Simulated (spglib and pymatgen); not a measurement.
## Li3Mg5: one structure

Space group I4/mmm (No. 139); a = b = 6.395 Å, c = 8.256 Å, α = β = γ = 90.00°

```tsv
atom	site	symmetry	x	y	z
Li	4c	mmm.	0.0000	0.5000	0.0000
Li	2b	4/mmm	0.0000	0.0000	0.5000
Mg	8f	..2/m	0.2500	0.2500	0.2500
Mg	2a	4/mmm	0.0000	0.0000	0.0000
```

### Question
Compute the powder pattern for Co Kα radiation (λ = 1.79026 Å).

### Answer
Simulated powder pattern, Co Kα, λ = 1.79026 Å (kinematic, ideal powder, no thermal factors, no anomalous dispersion; the 30 strongest lines at most, above 1 %, up to 2θ = 90°):

```
2θ (°)  I/Imax (%)          hkl
------  ----------  -----------
20.40           13        (101)
22.83          4.9        (110)
25.05           17        (002)
32.51           18        (200)
34.15          3.4        (112)
38.69          4.9        (211)
41.48          100  (202)+(103)
46.64           35        (220)
51.41           14  (004)+(301)
52.54          1.0        (310)
53.66           10  (222)+(213)
59.06          1.4        (312)
62.15          6.6  (204)+(321)
68.09           11        (400)
71.92           20  (224)+(411)
73.79          3.9  (402)+(323)
77.50          2.8        (420)
82.97           26  (422)+(413)
```

Coordinates from mp-1206428 of the Materials Project (computed, not measured). By spglib and pymatgen, symprec 0.01 Å.
